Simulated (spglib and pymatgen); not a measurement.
Space group Cmcm (No. 63); a = 5.713 Å, b = 8.295 Å, c = 7.041 Å, α = β = γ = 90.00°

| atom | site | symmetry | x | y | z |
|---|---|---|---|---|---|
| Cr | 4c | m2m | 0.0000 | 0.3517 | 0.2500 |
| Ag | 4a | 2/m.. | 0.0000 | 0.0000 | 0.0000 |
| O | 8g | ..m | 0.2395 | 0.4662 | 0.2500 |
| O | 8f | m.. | 0.0000 | 0.2426 | 0.0540 |

All Ag atoms are moved by 0.15 Å along [010], the rest is kept.

### Question
Give the symmetry of the changed crystal and its independent sites.

### Answer
Orthorhombic, point group mm2 (order 4, from 8), Pearson symbol oS24. Sites in one of the equivalent settings:

Space group Amm2 (No. 38); a = 7.041 Å, b = 5.713 Å, c = 8.295 Å, α = β = γ = 90.00°

| atom | site | symmetry | x | y | z |
|---|---|---|---|---|---|
| Cr | 2a | mm2 | 0.0000 | 0.0000 | 0.6483 |
| Cr | 2b | mm2 | 0.5000 | 0.5000 | 0.8517 |
| Ag | 4c | .m. | 0.2500 | 0.0000 | 0.9819 |
| O | 4d | m.. | 0.0000 | 0.2605 | 0.0338 |
| O | 4e | m.. | 0.5000 | 0.2395 | 0.4662 |
| O | 4c | .m. | 0.3040 | 0.0000 | 0.2426 |
| O | 4c | .m. | 0.1960 | 0.0000 | 0.7574 |

Structure: Materials Project mp-754959, relaxed with DFT. By spglib and pymatgen, symprec 0.01 Å.
